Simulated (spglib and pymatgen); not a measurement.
Space group Cmc2₁ (No. 36); a = 4.777 Å, b = 18.884 Å, c = 7.465 Å, α = β = γ = 90.00°

```
atom  site  symmetry       x       y       z
----  ----  --------  ------  ------  ------
Ba      4a       m..  0.0000  0.6976  0.0247
Yb      4a       m..  0.0000  0.4802  0.2235
Cd      4a       m..  0.0000  0.0932  0.3936
Sb      4a       m..  0.0000  0.0590  0.0033
Sb      4a       m..  0.0000  0.3340  0.0107
```

Question: Describe the stacking of atomic layers parallel to (100) and the surface mesh of an ideal cut.

Answer: Surface mesh 7.465 Å × 18.884 Å, angle 90.0°, area 140.96 Å². The stacking repeats (up to a lateral shift) every 2.389 Å. Layers (atoms within 0.1 Å grouped), per mesh:

| layer | height (Å) | atoms | gap to next (Å) |
|---|---|---|---|
| 1 | 0.00 | Ba2 Cd2 Sb4 Yb2 | 2.39 |

The structure is the DFT-relaxed one (GGA, GGA+U or r2SCAN) of Materials Project entry mp-865143. Worked out with spglib and pymatgen to 0.01 Å.
